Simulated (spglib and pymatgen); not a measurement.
Space group R-3m, hexagonal axes (No. 166); a = b = 3.3946 Å, c = 13.7125 Å, α = β = 90.00°, γ = 120.00°

| atom | site | symmetry | x | y | z |
|---|---|---|---|---|---|
| Na | 3a | -3m | 0.0000 | 0.0000 | 0.0000 |
| H | 3b | -3m | 0.0000 | 0.0000 | 0.5000 |
| F | 6c | 3m | 0.0000 | 0.0000 | 0.4171 |

List the spots of the zero-order Laue zone for the beam along [101].

one of each Friedel pair, out to 0.91 1/Å (kinematic intensities, thin crystal, no double diffraction; above 0.5 % of the strongest):

| hkl | g (1/Å) | d (Å) | I (%) |
|---|---|---|---|
| 1 -1 -1 | 0.348 | 2.874 | 27 |
| 2 -2 -2 | 0.696 | 1.437 | 100 |
| 1 2 -1 | 0.903 | 1.108 | 7.3 |
| 2 1 -2 | 0.912 | 1.097 | 54 |

Structure: Materials Project mp-27837, relaxed with DFT. Worked out with spglib and pymatgen to 0.01 Å.
